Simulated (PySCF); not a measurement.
Gas-phase reaction: 2 NH3 + 4 N ⇌ 3 N2H2

Energies from PySCF (xtb for GFN2), thermal terms from the rigid-rotor harmonic-oscillator model, ideal gas at 1 bar. 'Table' is the NASA 1993 thermochemical table (part measured, part estimated). † marks an energy on the PBE0/def2-TZVP geometry and frequencies; other levels use their own. 6-31G* has spherical d functions here. Open shells (unrestricted): N (multiplicity 4); the rest are closed-shell singlets. GFN2 has no spin-polarisation term. B3LYP is the form with VWN-RPA correlation. The harmonic model lacks anharmonicity and excited electronic states, which grow with temperature; levels with a mode under 35 cm⁻¹ are left out. The table's entry may be an old estimate for N2H2 (not checked at source).

ΔH° and ΔS° at 298 K: table -1163 kJ, -344 J/K; B3LYP/6-31G* -1227 kJ, -343 J/K; B3LYP/def2-TZVP† -1235 kJ, -344 J/K; GFN2-xTB -2589 kJ, -343 J/K; HF/def2-TZVP† -187 kJ, -344 J/K; M06-2X/def2-TZVP† -1192 kJ, -344 J/K.

**Question.** With the heat capacities included, give log10 K at 500, 600, 1000, 1400, 2000 K for each.

**Answer.** 
```
T (K)  table  B3LYP/6-31G*  B3LYP/def2-TZVP†  GFN2-xTB  HF/def2-TZVP†  M06-2X/def2-TZVP†
-----  -----  ------------  ----------------  --------  -------------  -----------------
500    103.3         109.9             110.8     252.3            1.3              106.3
600     82.9          88.4              89.1     207.0           -2.2               85.3
1000    41.8          45.1              45.5     116.4           -9.3               43.3
1400    24.1          26.5              26.7      77.5          -12.4               25.1
2000    11.0          12.5              12.6      48.2          -14.8               11.5
```
Ten kJ in ΔG° is worth 1.04 decades in K at 500 K and 0.26 at 2000 K. Holding ΔH° and ΔS° at their 298 K values would give 12.4 (table), 14.1 (B3LYP/6-31G*), 14.3 (B3LYP/def2-TZVP†) at 2000 K.
